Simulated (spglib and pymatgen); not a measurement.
In3Co in P4₂/mnm

```cif
data_Co4In12
_chemical_formula_sum 'In12 Co4'
_space_group_name_H-M_alt 'P42/mnm'
_space_group_IT_number 136
_space_group_name_Hall '-P 4n 2n'
_cell_length_a 6.81488
_cell_length_b 6.81488
_cell_length_c 7.07717
_cell_angle_alpha 90.000
_cell_angle_beta 90.000
_cell_angle_gamma 90.000
loop_
_atom_site_label
_atom_site_type_symbol
_atom_site_symmetry_multiplicity
_atom_site_Wyckoff_symbol
_atom_site_fract_x
_atom_site_fract_y
_atom_site_fract_z
_atom_site_occupancy
In1 In 4 c 0.00000 0.50000 0.00000 1
In2 In 8 j 0.34603 0.34603 0.25745 1
Co1 Co 4 f 0.15255 0.15255 0.00000 1
```

What layers does a cut along (100) meet, and what is the surface unit cell?

Surface mesh 6.815 Å × 7.077 Å, angle 90.0°, area 48.23 Å². The stacking repeats (up to a lateral shift) every 6.815 Å. Layers (atoms within 0.1 Å grouped), per mesh:

| layer | height (Å) | atoms | gap to next (Å) |
|---|---|---|---|
| 1 | 0.00 | In2 Co | 1.05 |
| 2 | 1.05 | In2 | 1.05 |
| 3 | 2.10 | Co In2 | 1.32 |
| 4 | 3.41 | In2 Co | 1.05 |
| 5 | 4.46 | In2 | 1.05 |
| 6 | 5.50 | Co In2 | 1.32 |

Coordinates from mp-22236 of the Materials Project (computed, not measured). By spglib and pymatgen, symprec 0.01 Å.
